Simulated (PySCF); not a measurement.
Gas-phase reaction: 2 GeCl2 + 2 H ⇌ 2 GeHCl + Cl2

Computed with PySCF and rigid-rotor harmonic-oscillator thermochemistry at 1 bar. † marks an energy on the PBE0/def2-TZVP geometry and frequencies; other levels use their own. CCSD(T) freezes the core. Open shells (unrestricted): H (multiplicity 2); the rest are closed-shell singlets. Ge: all electrons, no relativistic terms. GeHCl: computed as isolated molecules; such fragments, hydroxides, amides, oligomers or adducts are transient or little studied in the gas. CCSD(T) isn't extrapolated to the basis-set limit.

CCSD(T)/def2-SVP† gives ΔH°(298 K) = 13 kJ.

Q: What do PBE0/def2-TZVP, ωB97X-V/def2-TZVP†, M06-2X/def2-TZVP† give?

A: PBE0/def2-TZVP: 15 kJ; ωB97X-V/def2-TZVP†: 0 kJ; M06-2X/def2-TZVP†: 12 kJ. For scale, ΔH°(298 K) is 13 kJ at this level, 0 kJ at ωB97M-V/def2-TZVP†, and runs from -102 to 99 kJ over the 20 levels computed.
